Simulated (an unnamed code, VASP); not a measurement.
**Sn2Ge: VASP beside the unnamed code**

Aim: how closely do two programs agree when they are given the same cell, functional and k mesh? The cell is generated by rule, not measured, and may not be a known phase. The cell is taken from a series of runs on this material, whose earlier steps may have relaxed, scaled, displaced or heated it; both programs get it as it stands.

Method: plane waves, with VASP 6.6.1 beside it; LDA, in the unnamed code.

The structure was built from a prototype and need not be the compound's stable phase.

**1. Set-up**

The structure is tetragonal, space group P-42c (No. 112). Conventional cell: a = 5.876 Å, b = 5.876 Å, c = 11.751 Å, α = 90.00°, β = 90.00°, γ = 90.00°. Nearest to Ge lie 4 Sn at 2.55 Å. Ge has 4 Sn at 2.55 Å nearest. Sn has 2 Ge at 2.55 Å nearest. Farther neighbours are not listed.

As a file:

```cif
data_structure
_symmetry_space_group_name_H-M 'P-42c'
_symmetry_Int_Tables_number 112
_cell_length_a 5.8755
_cell_length_b 5.8755
_cell_length_c 11.7510
_cell_angle_alpha 90.000
_cell_angle_beta 90.000
_cell_angle_gamma 90.000
_cell_volume 405.67
loop_
_atom_site_label
_atom_site_type_symbol
_atom_site_symmetry_multiplicity
_atom_site_Wyckoff_symbol
_atom_site_fract_x
_atom_site_fract_y
_atom_site_fract_z
_atom_site_occupancy
Ge1 Ge 2 e 0.00000 0.00000 0.50000 1
Ge2 Ge 2 c 0.50000 0.50000 0.25000 1
Sn1 Sn 8 n 0.27648 0.22352 0.12500 1
```

**2. The unnamed code: single point, LDA, pair 1**

The unnamed code runs on its default PAW (the set named soft_2) files.

With cell and atoms fixed, the geometry can't cause a difference; cores, projectors, grids and the points listed under the comparison can.

input.yaml

```yaml
crystal:
  lattice:
    - [5.87551948, 0.0, 0.0]
    - [0.0, 5.87551948, 0.0]
    - [0.0, 0.0, 11.75103896]
  atoms:
    - { symbol: Ge, position: [0.0, 0.0, 0.5] }
    - { symbol: Ge, position: [0.0, 0.0, 0.0] }
    - { symbol: Ge, position: [0.5, 0.5, 0.25] }
    - { symbol: Ge, position: [0.5, 0.5, 0.75] }
    - { symbol: Sn, position: [0.2764765511, 0.2235234489, 0.125] }
    - { symbol: Sn, position: [0.2235234489, 0.2764765511, 0.625] }
    - { symbol: Sn, position: [0.7235234489, 0.7764765511, 0.125] }
    - { symbol: Sn, position: [0.7764765511, 0.7235234489, 0.625] }
    - { symbol: Sn, position: [0.7235234489, 0.2235234489, 0.375] }
    - { symbol: Sn, position: [0.7764765511, 0.2764765511, 0.875] }
    - { symbol: Sn, position: [0.2764765511, 0.7764765511, 0.375] }
    - { symbol: Sn, position: [0.2235234489, 0.7235234489, 0.875] }
kpoints:
  mp_grid: { grid: [6, 6, 4] }
hamiltonian:
  xc: lda
scf:
  occupations: { method: methfessel_paxton, width: 0.2 }
output:
  forces: true
  stress: true
  eigenvalues: true
```

The run is started by

```sh
$ dft run input.yaml --threads 8 --pin off --max-ram 14336MiB --backend cpu --events-out ev --progress --plain --runs-dir out
```

Numbers of over 12 decimals in the logs are rounded to 6 here.

The log of the run:

```text
Engine: dft, aarch64-unknown-linux-gnu
Pseudopotentials: kind: paw
Pseudopotential: Ge, paw, valence charge 14, recommended cutoff 420 eV (normal), Ge.paw
Pseudopotential: Sn, paw, valence charge 14, recommended cutoff 420 eV (normal), Sn.paw
Functional definition: SPW92
  exchange = slater_x
  correlation = pw_c
Crystal: 12 atoms, lattice volume = 405.666 Å³
Basis set: ecut = 420 eV, 7891 PW (Γ)
Bands: 101, of which v1, the nominal top of the filled ones, is band 84 counted from 1 (83 counted from 0)
Symmetry: 8 space group operations
Space group: P-42c (ITA 112), of the structure as read, at distance tolerance 7.4e-5 Å
k-points: 30 of 144 (time reversal used)
Non-local potential: Ge, projectors of the file, l = 0: 2, l = 1: 2, l = 2: 3, l = 3: 1
Non-local potential: Sn, projectors of the file, l = 0: 2, l = 1: 2, l = 2: 2, l = 3: 2
PAW form: soft (Blöchl's): semilocal exchange-correlation on the pseudo side does not see the compensation charge
PAW frozen core: Ge, regenerated for the run's functional, and the local potential with it (the file was generated under x = pbe(κ = 0.804, μ = 0.219515), c = pbe(β = 0.066725))
PAW frozen core: Sn, regenerated for the run's functional, and the local potential with it (the file was generated under x = pbe(κ = 0.804, μ = 0.219515), c = pbe(β = 0.066725))
PAW one-centre angular grid: Ge, 590 points (default); XC on 64 Gauss nodes
PAW one-centre angular grid: Sn, 590 points (default); XC on 64 Gauss nodes
Initial density: superposition of atomic densities (neutral atoms: chi_scale 0, normalization atom), corrected by the library's trained network
Initial wavefunctions: pseudopotential atomic-orbital guess
Functional: x = slater, c = lda
SCF iter   1: F=—  HF=-63890.253959 eV  |F-HF|=—  |Δ(HF+E_count)|=         —  Δρ=5.38e-3  dr2=7.09e-2  ethr=1.77e-3  ⟨swp⟩=7.3  Hψ=13095  notcnv=0
preconditioner: auto → LDOS  [metal: Δε(μ)=0.035 eV  Ē_g=6.876 eV  σ=0.200 eV  W_gap=0.15  n_scr=76 (ndim 8)  ℏωp=12.8 eV  f_vac=0.026  D(μ)=6.89/eV (n_scr^D=38)  β→1.0]
SCF iter   2: F=—  HF=-63890.236939 eV  |F-HF|=—  |Δ(HF+E_count)|=   1.70e-2  S|Δr|=    0.00e0  Δρ=2.38e-3  dr2=1.76e-2  ethr=4.22e-5  ⟨swp⟩=2.0  Hψ=6030  notcnv=0
SCF iter   3: F=—  HF=-63890.225636 eV  |F-HF|=—  |Δ(HF+E_count)|=   1.13e-2  S|Δr|=    0.00e0  Δρ=6.39e-4  dr2=1.15e-3  ethr=1.05e-5  ⟨swp⟩=2.0  Hψ=5397  notcnv=0
SCF iter   4: F=—  HF=-63890.225172 eV  |F-HF|=—  |Δ(HF+E_count)|=   4.64e-4  S|Δr|=    0.00e0  Δρ=1.62e-4  dr2=7.84e-5  ethr=6.83e-7  ⟨swp⟩=2.0  Hψ=5404  notcnv=0
SCF iter   5: F=—  HF=-63890.225075 eV  |F-HF|=—  |Δ(HF+E_count)|=   9.73e-5  S|Δr|=    0.00e0  Δρ=3.52e-5  dr2=7.26e-6  ethr=4.67e-8  ⟨swp⟩=2.0  Hψ=5398  notcnv=0
SCF iter   6: F=—  HF=-63890.225075 eV  |F-HF|=—  |Δ(HF+E_count)|=   5.65e-7  S|Δr|=    0.00e0  Δρ=8.05e-6  dr2=5.55e-7  ethr=4.32e-9  ⟨swp⟩=2.0  Hψ=3317  notcnv=0
SCF iter   7: F=-63890.225075 eV  HF=-63890.225075 eV  |F-HF|=1.34e-8  |Δ(HF+E_count)|=   1.58e-8  S|Δr|=    0.00e0  Δρ=1.61e-6  dr2=2.40e-8  ethr=5.95e-11  ⟨swp⟩=11.8  Hψ=13650  notcnv=0
SCF 1 converged in 7 iterations: F = -63890.225075 eV  dr2 = 2.40e-8
  greatest PAW one-centre occupation: 0.998 electrons in one spin orbital (limit 2), on the Ge atom at site 2 (counted from 0), in its partial waves of l = 2
SCF converged after 7 iterations
Stability not checked: this state was not tested for a lower state beside it, because cold or Methfessel-Paxton smearing, or corrected tetrahedra, fill the levels in a way that the test cannot read (fill_not_monotonic; see scf.lower_state_search)
Free energy (F): -63890.225075 eV
Harris-Foulkes:  -63890.225075 eV  (|F-HF|=1.34e-8)
Internal energy: -63890.227965 eV  (E = F + TS)
E sigma→0 (E₀):  -63890.225798 eV
Entropy (-TS):   0.002890 eV (0.241 meV/atom)
Fermi energy:    6.432165 eV
--- Per-component energies (eV) ---
  E_band       = -1873.191493
  E_kinetic    = 1941.352766
  E_local      = -20724.218604  (includes V_loc(G=0)·N_el)
  E_nonlocal   = 1454.778036
  E_hartree    = 10289.182405
  E_xc         = -3327.403835
  E_vxc        = -1040.997545  (∫ρ·V_xc dr)
  E_paw        = -39708.728571  (= ΣΔE_a)
  E_vpaw       = -4082.482297  (= ΣTr[D̂ρ^β])
  E_aug_tail   = 0.001404  (compensation charges beyond the density's cutoff)
  E_ewald      = -13826.224058
  E_core_change = 11.032491  (= ΣΔE_core)
  E_smearing   = 0.002890  (= −TS)
  E_closure    = 0.000000  (closes the sum)
  Σ components = -63890.225075   (vs F -63890.225075, Δ=0.00e0)
--- Forces (eV/Å), atoms counted from 1 ---
  atom   1  Ge     0.00000000     0.00000000     0.00000000
  atom   2  Ge     0.00000000     0.00000000    -0.00000000
  atom   3  Ge    -0.00000000     0.00000000     0.00000000
  atom   4  Ge    -0.00000000     0.00000000     0.00000000
  atom   5  Sn     0.49346114    -0.51943878     0.03131310
  atom   6  Sn    -0.51943878     0.49346114     0.03131310
  atom   7  Sn    -0.49346114     0.51943878     0.03131310
  atom   8  Sn     0.51943878    -0.49346114     0.03131310
  atom   9  Sn    -0.49346114    -0.51943878    -0.03131310
  atom  10  Sn     0.51943878     0.49346114    -0.03131310
  atom  11  Sn     0.49346114     0.51943878    -0.03131310
  atom  12  Sn    -0.51943878    -0.49346114    -0.03131310
  max |Σ_I F_I| component: 2.78e-16 eV/Å
--- Stress (GPa, compression-positive) ---
       -0.268825       0.000000       0.000000
        0.000000      -0.268825       0.000000
        0.000000       0.000000       0.106820
  P = ⅓ Tr σ = -0.1436 GPa (-1.436 kbar)
--- Band table (eV; the first three rows and the last of 30) ---
  k-point 0: bands = [... 80 lower, 5.5489, 6.1752, 6.2068, 6.6171, 6.8035, 6.8035, 6.9830, 6.9830, ... 13 higher]
  k-point 1: bands = [... 80 lower, 5.5272, 5.8966, 5.9487, 6.6163, 6.6163, 6.8800, 7.1650, 7.1650, ... 13 higher]
  k-point 2: bands = [... 80 lower, 5.1941, 5.1941, 6.5158, 6.5158, 6.5248, 6.5248, 7.1222, 7.1222, ... 13 higher]
  k-point 29: bands = [... 80 lower, 5.6779, 5.6779, 6.5917, 6.5917, 7.3766, 7.3766, 7.7711, 7.7711, ... 13 higher]
```

Wall time 15 s (8 threads of Arm Neoverse V2, shared host); peak memory 2.1 GiB.

The run ends at a pressure of -0.14 GPa, with forces up to 0.72 eV/Å.

**3. VASP: single point, LDA, pair 1**

The same cell, functional (in two slightly different forms), mesh and smearing now go to VASP, with its own data sets.

Lines of VASP's logs that name or quote its potential files are left out.

INCAR

```
SYSTEM = Sn2Ge
PREC = Accurate
ENCUT = 500
EDIFF = 1E-06
NELM = 120
ISMEAR = 1
SIGMA = 0.2
LREAL = .FALSE.
ALGO = Normal
GGA = PW92
NBANDS = 104
LORBIT = 11
LWAVE = .FALSE.
LCHARG = .FALSE.
ISIF = 2
LASPH = .TRUE.
GGA_COMPAT = .FALSE.
KPAR = 2
```

POSCAR

```
Sn2Ge
1.0
    5.8755194800      0.0000000000      0.0000000000
    0.0000000000      5.8755194800      0.0000000000
    0.0000000000      0.0000000000     11.7510389600
Ge Sn
4 8
Direct
    0.0000000000      0.0000000000      0.5000000000
    0.0000000000      0.0000000000      0.0000000000
    0.5000000000      0.5000000000      0.2500000000
    0.5000000000      0.5000000000      0.7500000000
    0.2764765511      0.2235234489      0.1250000000
    0.2235234489      0.2764765511      0.6250000000
    0.7235234489      0.7764765511      0.1250000000
    0.7764765511      0.7235234489      0.6250000000
    0.7235234489      0.2235234489      0.3750000000
    0.7764765511      0.2764765511      0.8750000000
    0.2764765511      0.7764765511      0.3750000000
    0.2235234489      0.7235234489      0.8750000000
```

KPOINTS

```
Automatic mesh
0
Gamma
6 6 4
0 0 0
```

Potentials, in the order of the species: Ge_d and Sn_d (LDA family, release 64).

The run is started by

```sh
$ mpirun -np 2 vasp_std
```

The log of the run:

```text
[banner, memory and clock lines left out]
running    2 mpi-ranks, on    1 nodes
 distrk:  each k-point on    1 cores,    2 groups
 distr:  one band on    1 cores,    1 groups

 POSCAR found type information on POSCAR GeSn
 POSCAR found :  2 types and      12 ions
|                                                                             |
|               ----> ADVICE to this user running VASP <----                  |
|                                                                             |
|     You enforced a specific xc type in the INCAR file but a different       |
|     [... a line on the potential file left out ...]
|     I HOPE YOU KNOW WHAT YOU ARE DOING!                                     |
|                                                                             |

 LDA part: xc-table for (Slater(with rela. corr.)+PW92), standard interpolation
 POSCAR, INCAR and KPOINTS ok, starting setup
 FFT: planning ... GRIDC
 FFT: planning ... GRID_SOFT
 FFT: planning ... GRID
 WAVECAR not read
 entering main loop
       N       E                     dE             d eps       ncg     rms          rms(c)
DAV:   1     0.216884388705E+04    0.21688E+04   -0.77002E+04  7600   0.291E+03
DAV:   2     0.469875478604E+03   -0.16990E+04   -0.16350E+04  6240   0.929E+02
DAV:   3     0.532582973062E+01   -0.46455E+03   -0.45086E+03  6416   0.285E+02
DAV:   4    -0.464576661640E+02   -0.51783E+02   -0.50253E+02  7104   0.102E+02
DAV:   5    -0.487214282693E+02   -0.22638E+01   -0.22477E+01  6848   0.229E+01    0.740E+00
DAV:   6    -0.478669179789E+02    0.85451E+00   -0.16128E+00  8552   0.620E+00    0.367E+00
DAV:   7    -0.477178711249E+02    0.14905E+00   -0.98100E-01  7024   0.336E+00    0.746E-01
DAV:   8    -0.477083918243E+02    0.94793E-02   -0.17520E-01  7096   0.292E+00    0.330E-01
DAV:   9    -0.477087334057E+02   -0.34158E-03   -0.22962E-02  7456   0.105E+00    0.130E-01
DAV:  10    -0.477089292622E+02   -0.19586E-03   -0.35328E-03  8992   0.414E-01    0.698E-02
DAV:  11    -0.477088889713E+02    0.40291E-04   -0.59986E-04  7352   0.213E-01    0.188E-02
DAV:  12    -0.477088883280E+02    0.64329E-06   -0.20071E-04  7712   0.129E-01    0.101E-02
DAV:  13    -0.477088914020E+02   -0.30740E-05   -0.50114E-05  6912   0.640E-02    0.446E-03
DAV:  14    -0.477088937747E+02   -0.23727E-05   -0.29183E-05  6296   0.253E-02    0.215E-03
DAV:  15    -0.477088936511E+02    0.12362E-06   -0.12743E-06  4208   0.138E-02
   1 F= -.47708894E+02 E0= -.47709892E+02  d E =0.299538E-02
```

From OUTCAR (step 3):

```text
ion  position               nearest neighbor table
   1  0.000  0.000  0.500-   8 2.55  11 2.55   9 2.55   6 2.55
   2  0.000  0.000  0.000-   7 2.55  10 2.55   5 2.55  12 2.55
   3  0.500  0.500  0.250-   5 2.55   9 2.55   7 2.55  11 2.55
   4  0.500  0.500  0.750-   6 2.55  12 2.55  10 2.55   8 2.55
   5  0.276  0.224  0.125-   3 2.55   2 2.55   7 3.71
   6  0.224  0.276  0.625-   4 2.55   1 2.55   8 3.71
   7  0.724  0.776  0.125-   2 2.55   3 2.55   5 3.71
   8  0.776  0.724  0.625-   1 2.55   4 2.55   6 3.71
   9  0.724  0.224  0.375-   3 2.55   1 2.55  11 3.71
  10  0.776  0.276  0.875-   2 2.55   4 2.55  12 3.71
  11  0.276  0.776  0.375-   1 2.55   3 2.55   9 3.71
  12  0.224  0.724  0.875-   4 2.55   2 2.55  10 3.71

  LATTYP: Found a simple tetragonal cell.
 ALAT       =     5.8755194800
 C/A-ratio  =     2.0000000000

 Subroutine GETGRP returns: Found  8 space group operations
 (whereof  4 operations were pure point group operations)

The static configuration has the point symmetry S_4 .
 The point group associated with its full space group is D_2d.

 Found     30 irreducible k-points:

   k-points           NKPTS =     30   k-points in BZ     NKDIM =     30   number of bands    NBANDS=    104

   dimension x,y,z NGX =    48 NGY =   48 NGZ =   90
   dimension x,y,z NGXF=    96 NGYF=   96 NGZF=  180

   ENCUT  =  500.0 eV  36.75 Ry    6.06 a.u.  10.71 10.71 21.42*2*pi/ulx,y,z

   NELECT =     168.0000    total number of electrons

 k-points in reciprocal lattice and weights: Automatic mesh
   0.00000000  0.00000000  0.00000000       0.007
   0.16666667  0.00000000  0.00000000       0.028
   0.33333333  0.00000000  0.00000000       0.028
   0.50000000  0.00000000  0.00000000       0.014
   0.16666667  0.16666667  0.00000000       0.028
   0.33333333  0.16666667  0.00000000       0.056
   0.50000000  0.16666667  0.00000000       0.028
   0.33333333  0.33333333  0.00000000       0.028
   0.50000000  0.33333333  0.00000000       0.028
[...]
0.50000000  0.33333333  0.50000000       0.028
   0.50000000  0.50000000  0.50000000       0.007

 average (electrostatic) potential at core
       1 -76.1520       2 -76.1520       3 -76.1399       4 -76.1399       5-102.7384
       6-102.7384       7-102.7384       8-102.7384       9-102.7384      10-102.7384
      11-102.7384      12-102.7384

 E-fermi :   4.2061

 k-point     1 :       0.0000    0.0000    0.0000
  band No.  band energies     occupation
    ...
     79       2.0592      2.00000
     80       3.0030      2.00000
     81       3.3172      2.00000
     82       3.9572      2.07080
     83       3.9849      2.06581
     84       4.3873     -0.02489
     85       4.5760     -0.02520
     86       4.5760     -0.02520
     87       4.7527     -0.00077
     88       4.7527     -0.00077
    ...

 k-point     2 :       0.1667    0.0000    0.0000
  band No.  band energies     occupation
    ...
     81       3.3634      2.00000
     82       3.6000      2.00016
     83       3.6122      2.00022
     84       3.7230      2.00335
     85       4.1022      1.76127
     86       4.7225     -0.00159
     87       4.7772     -0.00041
     88       4.8955     -0.00001
     89       5.2036     -0.00000
     90       5.3637     -0.00000
    ...

 k-point     3 :       0.3333    0.0000    0.0000
  band No.  band energies     occupation
    ...
     81       3.0050      2.00000
     82       3.0700      2.00000
     83       3.4958      2.00001
     84       4.0433      1.98702
     85       4.2652      0.52271
     86       4.5318     -0.04350
     87       4.6106     -0.01485
     88       4.6935     -0.00305
     89       5.3802     -0.00000
     90       5.5090     -0.00000
    ...

  Total       -0.8286033     -0.8286033      0.1231995      0.0000000      0.0000000      0.0000000
  in kB       -3.2725661     -3.2725661      0.4865760      0.0000000      0.0000000      0.0000000
  external PRESSURE =      -2.0195187 kB  Pullay stress =       0.0000000 kB

  energy-cutoff  :      500.00
  volume of cell :      405.67
      direct lattice vectors                 reciprocal lattice vectors
     5.875519480  0.000000000  0.000000000     0.170197717  0.000000000  0.000000000
     0.000000000  5.875519480  0.000000000     0.000000000  0.170197717  0.000000000
     0.000000000  0.000000000 11.751038960     0.000000000  0.000000000  0.085098858

 POSITION                                       TOTAL-FORCE (eV/Angst)
 -----------------------------------------------------------------------------------
      0.00000      0.00000      5.87552         0.000000     -0.000000     -0.000000
      0.00000      0.00000      0.00000         0.000000     -0.000000     -0.000000
      2.93776      2.93776      2.93776         0.000000     -0.000000     -0.000000
      2.93776      2.93776      8.81328         0.000000     -0.000000     -0.000000
      1.62444      1.31332      1.46888         0.494559     -0.521258      0.032136
      1.31332      1.62444      7.34440        -0.521258      0.494559      0.032136
      4.25108      4.56220      1.46888        -0.494559      0.521258      0.032136
      4.56220      4.25108      7.34440         0.521258     -0.494559      0.032136
      4.25108      1.31332      4.40664        -0.494559     -0.521258     -0.032136
      4.56220      1.62444     10.28216         0.521258      0.494559     -0.032136
      1.62444      4.56220      4.40664         0.494559      0.521258     -0.032136
      1.31332      4.25108     10.28216        -0.521258     -0.494559     -0.032136
 -----------------------------------------------------------------------------------
    total drift:                               -0.000000     -0.000000     -0.000000

  FREE ENERGIE OF THE ION-ELECTRON SYSTEM (eV)
  ---------------------------------------------------
  free  energy   TOTEN  =       -47.7088936511 eV

  energy  without entropy=      -47.7118890325  energy(sigma->0) =      -47.70989211

 total charge
# of ion       s       p       d       tot
------------------------------------------
    1        1.228   1.167  10.032  12.427
    2        1.228   1.167  10.032  12.427
    3        1.225   1.172  10.031  12.429
    4        1.225   1.172  10.031  12.429
    5        1.268   0.995   9.962  12.225
    6        1.268   0.995   9.962  12.225
    7        1.268   0.995   9.962  12.225
    8        1.268   0.995   9.962  12.225
    9        1.268   0.995   9.962  12.225
   10        1.268   0.995   9.962  12.225
   11        1.268   0.995   9.962  12.225
   12        1.268   0.995   9.962  12.225
--------------------------------------------------
tot         15.051  12.640 119.821 147.512

[... 3 further parts left out ...]
```

The run ends at a pressure of -0.20 GPa, with forces up to 0.72 eV/Å.

**4. Side by side**

Known differences besides the potentials themselves: the cutoff is 420 eV in the unnamed code and 500 eV in VASP; VASP's log shows a relativistic correction to its local exchange, the unnamed code's none. Total energies have different zeros and are not compared.

Both answers:

```
      quantity  unnamed  VASP  difference
pressure (GPa)   -0.14  -0.20       +0.06
```

Forces on 7 of the 12 atoms, those with the largest forces and the largest differences (eV/Å; atoms numbered as in POSCAR):

```
atom         unnamed x, y, z            VASP x, y, z
 Sn5    0.493, -0.519, 0.031    0.495, -0.521, 0.032
 Sn6    -0.519, 0.493, 0.031    -0.521, 0.495, 0.032
 Sn7    -0.493, 0.519, 0.031    -0.495, 0.521, 0.032
 Sn8    0.519, -0.493, 0.031    0.521, -0.495, 0.032
Sn10    0.519, 0.493, -0.031    0.521, 0.495, -0.032
Sn11    0.493, 0.519, -0.031    0.495, 0.521, -0.032
Sn12  -0.519, -0.493, -0.031  -0.521, -0.495, -0.032
```

The forces differ by 1.1 meV/Å r.m.s., which is 0.3 % of the r.m.s. force of 0.339 eV/Å (both taken over all components).

[end of part 1 of 2]

[Lines on the potential files, build, host, timing and source positions are cut from VASP's logs without a mark.]

[Logs are printed without paths, hosts, clocks, repeated set-up lines and the standing remarks that a program may print on its own settings, such as how far it seeks lower states.]

[Hosts, paths, dates, database ids (printed as entryN), source tags and the programs' standing remarks are cut or masked in the printed files.]

[VASP runs that did not converge can be left out without a line of their own.]
